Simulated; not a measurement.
NiH+, multiplicity 3 (lowest of 2S+1 = 1, 3, 5 at CCSD(T)/def2-TZVPP on PBE0 minima; our sources give no spin for the ground state, which may be another), most abundant isotopes (57.9353 and 1.0078 u). Constants from fifth-degree fits in 1/R to seven points on the lowest solution found; no spin–orbit coupling, no relativity up to Kr; ω_e x_e and α_e move by some per cent with the fit.

Correlated levels freeze the inner cores; with def2 sets outer-core shells near the valence are correlated too. CBS(a, b) extrapolates the correlation energy as X⁻³ and adds the Hartree–Fock energy of set b.

The values were computed with an electronic-structure code.

```csv
level,r_e (Å),ω_e (cm⁻¹),ω_e x_e (cm⁻¹),α_e (cm⁻¹)
PBE/def2-TZVPP,1.4875,1886.4,39.0,0.250
"CCSD(T)/CBS(def2-TZVPP, def2-QZVPP)",1.4561,2182.8,43.8,0.179
```

Task: Derive the rotational constants, the centrifugal constant, the fundamental, the zero-point energy and the force constant.

Result: 
μ = 0.99059 u.
- PBE/def2-TZVPP: B_e = 16.8576/(μ r_e²) = 7.6911 cm⁻¹; B₀ = B_e − α_e/2 = 7.5662 cm⁻¹; D = 4B_e³/ω_e² = 5.11e-04 cm⁻¹; fundamental ω_e − 2ω_e x_e = 1808 cm⁻¹; zero-point energy ω_e/2 − ω_e x_e/4 = 933 cm⁻¹; k = μ(2πcω_e)² = 208 N/m
- CCSD(T)/CBS(def2-TZVPP, def2-QZVPP): B_e = 16.8576/(μ r_e²) = 8.0266 cm⁻¹; B₀ = B_e − α_e/2 = 7.9373 cm⁻¹; D = 4B_e³/ω_e² = 4.34e-04 cm⁻¹; fundamental ω_e − 2ω_e x_e = 2095 cm⁻¹; zero-point energy ω_e/2 − ω_e x_e/4 = 1080 cm⁻¹; k = μ(2πcω_e)² = 278 N/m

Doubts at one or more of the structures used: T1 above 0.05 (CCSD(T)/CBS(def2-TZVPP, def2-QZVPP)).
